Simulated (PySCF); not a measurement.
BHN, SMILES [B]=N (connectivity only; charge and spin as stated), charge +1, multiplicity 1. Geometry: ωB97X-D3(BJ)/def2-TZVPD. The multiplicity is an assumed one; other spin states were not compared. The isomer is the one that the SMILES or the coordinates give; other isomers of the formula were not compared.

TDDFT-B3LYP/def2-TZVPD (PySCF) puts the lowest singlet excitations at 0.47, 0.47, 6.98, 7.39, 7.48, 7.48 eV and the lowest triplet (TDA) at 5.67 eV.

Question: What are the lowest singlet roots from EOM-CCSD/aug-cc-pVDZ (PySCF 2.14.0)? (The exact figures need the calculation; the answer reports its results.)

Answer: 0.42, 0.42, 7.64, 7.92, 8.05, 8.05 eV; triplets -0.04, -0.04, 5.89 eV. S1 differs by -0.05 eV (second minus first; roots are paired by order, and the bases may differ).
